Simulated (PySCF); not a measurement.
Gas-phase reaction: H₃SiGeH₃ + GeF₂ + 2 NH₃ = SiH₂(NH₂)₂ + 2 GeH₃F

Computed with PySCF and rigid-rotor harmonic-oscillator thermochemistry at 1 bar. † marks an energy on the PBE0/def2-TZVP geometry and frequencies; other levels use their own. 6-31G* has spherical d functions here. All species are closed-shell singlets. B3LYP is the form with VWN-RPA correlation. Ge: all electrons, no relativistic terms. No R ln 2 is added for the mirror-image form of SiH₂(NH₂)₂. SiH₂(NH₂)₂: computed as isolated molecules; such fragments, hydroxides, amides, oligomers or adducts are transient or little studied in the gas. The harmonic model lacks anharmonicity and excited electronic states, which grow with temperature; levels with a mode under 35 cm⁻¹ are left out. Internal rotation in H₃SiGeH₃, SiH₂(NH₂)₂ is treated as a harmonic vibration of one conformer, which makes the entropy rough.

ΔH° and ΔS° at 298 K: B3LYP/6-31G* -70 kJ, -157 J/K; B3LYP/def2-TZVP† -86 kJ, -155 J/K; M06-2X/def2-TZVP† -140 kJ, -155 J/K; PBE0/def2-QZVP† -98 kJ, -155 J/K; PBE0/def2-SVP† -106 kJ, -155 J/K.

Q: With the heat capacities included, give log10 K (1 bar) at 500, 800, 1600, 1800, 2000 K from B3LYP/6-31G*, B3LYP/def2-TZVP†, M06-2X/def2-TZVP†, PBE0/def2-QZVP†, PBE0/def2-SVP†.

A: 
| T (K) | B3LYP/6-31G* | B3LYP/def2-TZVP† | M06-2X/def2-TZVP† | PBE0/def2-QZVP† | PBE0/def2-SVP† |
|---|---|---|---|---|---|
| 500 | -1.0 | 0.9 | 6.6 | 2.1 | 2.9 |
| 800 | -3.6 | -2.4 | 1.2 | -1.6 | -1.1 |
| 1600 | -5.4 | -4.8 | -3.0 | -4.4 | -4.2 |
| 1800 | -5.6 | -5.0 | -3.4 | -4.7 | -4.4 |
| 2000 | -5.7 | -5.2 | -3.7 | -4.9 | -4.7 |
